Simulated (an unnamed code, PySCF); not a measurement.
This triplet is an excited state, 0.37 eV above the relaxed singlet at the level frozen-core CCSD(T)/cc-pVTZ // B3LYP-D3(BJ)/def2-TZVP (unnamed code).

```xyz
8

B      1.8716     0.2753    -0.5205
Ge     0.3307    -0.9546    -0.1423
C     -1.4457    -0.2535     0.4150
H      2.9278    -0.1483    -0.8530
H      1.6320     1.4367    -0.3867
H     -1.3897     0.8361     0.4482
H     -1.7122    -0.6344     1.4009
H     -2.2147    -0.5572    -0.2951
```

Charge 0, multiplicity 3.

### Question
Give the Mulliken and meta-Löwdin atomic charges from PBE-D3(BJ)/def2-TZVP // B3LYP-D3(BJ)/def2-TZVP in PySCF 2.14.0.

### Answer

| atom | Mulliken (e) | meta-Löwdin (e) |
|---|---|---|
| B1 | -0.15 | -0.33 |
| Ge2 | 0.11 | 0.36 |
| C3 | -0.47 | -0.54 |
| H4 | 0.03 | 0.04 |
| H5 | 0.03 | 0.04 |
| H6 | 0.15 | 0.14 |
| H7 | 0.15 | 0.14 |
| H8 | 0.15 | 0.14 |
